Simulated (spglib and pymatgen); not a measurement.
## Nb$_{2}$B$_{3}$: a form to analyse

```cif
data_B12Nb8
_chemical_formula_sum 'Nb8 B12'
_space_group_name_H-M_alt 'Cmcm'
_space_group_IT_number 63
_space_group_name_Hall '-C 2c 2'
_cell_length_a 3.32186
_cell_length_b 19.58249
_cell_length_c 3.13796
_cell_angle_alpha 90.000
_cell_angle_beta 90.000
_cell_angle_gamma 90.000
loop_
_atom_site_label
_atom_site_type_symbol
_atom_site_symmetry_multiplicity
_atom_site_Wyckoff_symbol
_atom_site_fract_x
_atom_site_fract_y
_atom_site_fract_z
_atom_site_occupancy
Nb1 Nb 4 c 0.00000 0.56892 0.25000 1
Nb2 Nb 4 c 0.00000 0.29762 0.25000 1
B1 B 4 c 0.00000 0.02291 0.75000 1
B2 B 4 c 0.00000 0.11566 0.75000 1
B3 B 4 c 0.00000 0.16493 0.25000 1
```

Question: Compute the powder pattern for Ag Kα radiation (λ = 0.560885 Å).

Answer: Simulated powder pattern, Ag Kα, λ = 0.560885 Å (kinematic, ideal powder, no thermal factors, no anomalous dispersion; the 30 strongest lines at most, above 1 %, up to 2θ = 30°):

```csv
2θ (°),I/Imax (%),hkl
3.28,3.7,(020)
9.82,52,(110)
9.86,6.9,(060)
10.87,8.5,(130)
12.19,97,(041)
12.71,4.6,(150)
13.16,32,(080)
14.22,12,(111)
14.24,4.1,(061)
14.97,100,(131)
15.06,68,(170)
16.36,19,(151)
16.47,2.6,(0 10 0)
18.25,4.2,(171)
19.44,34,(200)+(0 10 1)
20.59,18,(002)+(1 11 0)
22.34,12,(0 12 1)
22.86,11,(112)
23.01,33,(241)
23.05,32,(1 11 1)
23.13,4.7,(0 14 0)
23.34,2.1,(132)
23.55,12,(280)
24.52,11,(082)
25.61,28,(172)
26.69,14,(1 15 0)
27.63,9.1,(2 10 1)
28.47,13,(202)
29.39,2.5,(310)
29.78,9.3,(2 12 1)
```

Structure: Materials Project mp-1080021, relaxed with DFT. Analysis: spglib and pymatgen, 0.01 Å.
